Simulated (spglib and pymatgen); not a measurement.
MgZnCo: one structure

The cell below is in an arbitrary setting: basis, origin, orientation and order of atoms are not standard.

```xyz
6
Lattice="-10.2057 -2.4185 3.7656 -4.3210 1.1295 2.1688 -0.0067 -1.9896 -4.4452" Properties=species:S:1:pos:R:3 pbc="T T T"
Co    -6.6107    -2.2482    -1.5841
Co    -6.6074    -1.2534     0.6385
Mg    -8.7697    -3.0535     0.1135
Mg    -4.4451     0.5466     1.1635
Zn    -4.4469    -1.8181    -0.4459
Zn   -11.7136    -3.4575     0.2987
```

Question: Reduce this cell to its standard setting and name the space group.

Answer: Orthorhombic, point group mmm, Pearson symbol oI12; the primitive cell holds 6 atoms. Sites, in one of the equivalent choices of origin:

Space group Imma (No. 74); a = 4.870 Å, b = 5.011 Å, c = 7.055 Å, α = 90.00°, β = 90.00°, γ = 90.00°

```tsv
atom	site	symmetry	x	y	z
Mg	4e	mm2	0.0000	0.7500	0.1172
Zn	4b	2/m..	0.0000	0.0000	0.5000
Co	4c	.2/m.	0.2500	0.2500	0.2500
```

The structure is the DFT-relaxed one (GGA, GGA+U or r2SCAN) of Materials Project entry mp-1221921. Worked out with spglib and pymatgen to 0.01 Å.
